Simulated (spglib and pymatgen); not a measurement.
Space group P-62m (No. 189); a = b = 12.4777 Å, c = 3.9801 Å, α = β = 90.00°, γ = 120.00°

```tsv
atom	site	symmetry	x	y	z
Yb	3g	m2m	0.8159	0.8159	0.5000
Yb	2c	-6..	0.3333	0.6667	0.0000
P	3f	m2m	0.1845	0.1845	0.0000
P	6k	m..	0.3068	0.4769	0.5000
P	3f	m2m	0.0000	0.3740	0.0000
Ru	3f	m2m	0.0000	0.5549	0.0000
Ru	3g	m2m	0.2825	0.2825	0.5000
Ru	6j	m..	0.1932	0.3787	0.0000
Ru	6k	m..	0.1258	0.4912	0.5000
Ru	1a	-62m	0.0000	0.0000	0.0000
```

Question: Do the factor-group analysis of the Γ-point phonons.

Answer: Point group -6m2, 36 atoms in the primitive cell, 108 modes. Γ = 11A1' + 11A2' + 25E' + 4A1'' + 10A2'' + 11E''. Acoustic: E' + A2''. IR active: 24E' + 9A2''. Raman active: 11A1' + 24E' + 11E''. Silent: 11A2' + 4A1''. (Labels as in phonopy's character tables, standard setting.)

Question: Can this crystal be polar, piezoelectric or chiral, and how many independent tensor components has it?

Answer: 
| Property | Result |
|---|---|
| Point group | -6m2 |
| Centre of inversion | no |
| Chiral (Sohncke) group | no |
| Spontaneous polarisation | forbidden |
| Dielectric tensor | 2 independent; non-zero ε11, ε22, ε33 |
| Piezoelectric tensor | 1 independent; non-zero d11, d12, d26 |
| Elastic tensor | 5 independent; non-zero C11, C12, C13, C22, C23, C33, C44, C55, C66 |

(Cartesian frame: a along x, b in the xy plane; Voigt indices.)

Coordinates from mp-1195798 of the Materials Project (computed, not measured). (spglib and pymatgen; tolerance 0.01 Å.)
